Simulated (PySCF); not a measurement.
Gas-phase reaction: C3H4 (propyne) + 2 CH3 → 5 CH2

Energies from PySCF (xtb for GFN2), thermal terms from the rigid-rotor harmonic-oscillator model, ideal gas at 1 bar. Table values come from the NASA 1993 polynomials. † marks an energy on the PBE0/def2-TZVP geometry and frequencies; other levels use their own. MP2 freezes the core. 6-31G* has spherical d functions here. Open shells (unrestricted): CH3 (multiplicity 2), CH2 (multiplicity 3); the rest are closed-shell singlets. GFN2 has no spin-polarisation term. B3LYP is the form with VWN-RPA correlation. MP2 isn't extrapolated to the basis-set limit; its ΔH°(298 K) is 1416.2 kJ in def2-SVP and 1475.1 kJ in def2-TZVPP. The harmonic model lacks anharmonicity and excited electronic states, which grow with temperature; levels with a mode under 35 cm⁻¹ are left out. The table's entry may be an old estimate for CH2 (not checked at source).

```
level               ΔH°(298 K), kJ  minus table  ΔG°(1600 K), kJ
------------------  --------------  -----------  ---------------
table                       1465.7            -            909.0
B3LYP/def2-TZVP†            1454.7        -11.0            895.5
GFN2-xTB                    2084.8        619.1           1529.7
HF/6-31G*                    920.5       -545.2            364.6
HF/def2-TZVP†                926.7       -539.0            367.4
MP2/def2-SVP†               1416.2        -49.5            856.9
PBE/def2-TZVP†              1481.8         16.1            922.6
ωB97X-V/def2-TZVP†          1501.3         35.6            942.0
```
